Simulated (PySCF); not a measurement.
Gas-phase reaction: GeH2Cl2 + GeH4 → 2 GeH3Cl

Energies from PySCF (xtb for GFN2), thermal terms from the rigid-rotor harmonic-oscillator model, ideal gas at 1 bar. † marks an energy on the PBE0/def2-TZVP geometry and frequencies; other levels use their own. MP2 and CCSD(T) freeze the core. All species are closed-shell singlets. Ge: all electrons, no relativistic terms. MP2 isn't extrapolated to the basis-set limit. CCSD(T) isn't extrapolated to the basis-set limit.

| level | ΔH°(298 K), kJ |
|---|---|
| CCSD(T)/def2-TZVPP† | 5 |
| GFN2-xTB | -6 |
| M06-2X/def2-TZVP† | 2 |
| MP2/def2-SVP† | (withheld) |
| MP2/def2-TZVPP† | (withheld) |
| PBE/def2-TZVP† | (withheld) |
| PBE0/def2-QZVP† | (withheld) |
| r2SCAN/def2-TZVP† | 6 |
| LDA/def2-TZVP† | 9 |
| ωB97X-V/def2-TZVP† | 4 |

Q: What belongs in the gaps?

A: 
- MP2/def2-SVP†, ΔH°(298 K), kJ: 8
- MP2/def2-TZVPP†, ΔH°(298 K), kJ: 5
- PBE/def2-TZVP†, ΔH°(298 K), kJ: 6
- PBE0/def2-QZVP†, ΔH°(298 K), kJ: 4
